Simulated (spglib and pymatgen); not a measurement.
**YNO4 in Aem2**

Space group Aem2 (No. 39); a = 10.0954 Å, b = 5.5114 Å, c = 5.6763 Å, α = 90.00°, β = 90.00°, γ = 90.00°

| atom | site | symmetry | x | y | z |
|---|---|---|---|---|---|
| Y | 4c | .m. | 0.1128 | 0.2500 | 0.5490 |
| N | 4c | .m. | 0.6682 | 0.2500 | 0.4110 |
| O | 4a | ..2 | 0.0000 | 0.0000 | 0.2879 |
| O | 4c | .m. | 0.4309 | 0.2500 | 0.0305 |
| O | 8d | 1 | 0.7268 | 0.0522 | 0.3393 |

**Question.** How many optical modes are there at Γ, of which symmetry, and which show in IR and Raman spectra?

**Answer.** Point group mm2, 12 atoms in the primitive cell, 36 modes. Γ = 10A1 + 7A2 + 11B1 + 8B2. Acoustic: A1 + B1 + B2. IR active: 9A1 + 10B1 + 7B2. Raman active: 9A1 + 7A2 + 10B1 + 7B2. Silent: none. (Labels as in phonopy's character tables, standard setting.)

Structure: Materials Project mp-1216049, relaxed with DFT. By spglib and pymatgen, symprec 0.01 Å.
